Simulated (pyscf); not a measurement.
H₃Si–S–GeH₃ + HBr → H₃Si–Br + HS–GeH₃ (four-centre exchange; singlet surface; S–Si, Br–H broken, Br–Si, H–S formed). Single points on ωB97X-D3(BJ)/def2-SVP structures (PySCF, gas phase). Energies in eV from the separated reactants.

```csv
level,barrier,reaction energy
ωB97X-D3(BJ)/def2-TZVP,0.75,-0.28
r²SCAN/def2-TZVP,0.80,-0.30
B3LYP-D3(BJ)/def2-TZVP,0.79,-0.29
PBE0-D3(BJ)/def2-TZVP,0.73,-0.28
ωB97M-D3(BJ)/def2-TZVP,0.88,-0.30
HF/def2-TZVP,1.49,-0.45
```

The functionals in the table span 0.15 eV in this barrier, from PBE0-D3(BJ) to ωB97M-D3(BJ)/def2-TZVP. On the reactant side the descent ends in a complex, 0.21 eV under the separated species and 0.96 eV under the saddle at ωB97X-D3(BJ)/def2-TZVP. On the product side the descent ends in a complex (not fully relaxed), 0.20 eV under the separated species and 1.23 eV under the saddle at ωB97X-D3(BJ)/def2-TZVP. One saddle was located; it need not be the lowest between these sides. Elements up to Kr have no core potential and no relativistic terms here.
